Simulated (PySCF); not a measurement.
Gas-phase reaction: 3 H₂SiO + 2 NO → 2 SiN + SiO₂ + 3 H₂O

Computed with PySCF and rigid-rotor harmonic-oscillator thermochemistry at 1 bar. † marks an energy on the PBE0/def2-TZVP geometry and frequencies; other levels use their own. 6-31G* has spherical d functions here. Open shells (unrestricted): NO (multiplicity 2), SiN (multiplicity 2); the rest are closed-shell singlets. Spin-orbit splitting is ignored; it lowers the true energy and changes the entropy of NO. B3LYP is the form with VWN-RPA correlation. H₂SiO: computed as isolated molecules; such fragments, hydroxides, amides, oligomers or adducts are transient or little studied in the gas.

ωB97M-V/def2-TZVP† gives ΔH°(298 K) = 148 kJ.

What do B3LYP/6-31G*, PBE/def2-TZVP†, r2SCAN/def2-TZVP† give?

B3LYP/6-31G*: 244 kJ; PBE/def2-TZVP†: 118 kJ; r2SCAN/def2-TZVP†: 136 kJ. For scale, ΔH°(298 K) is 148 kJ at this level, 218 kJ at ωB97X-V/def2-TZVP†, and runs from 83 to 244 kJ over the 13 levels computed.
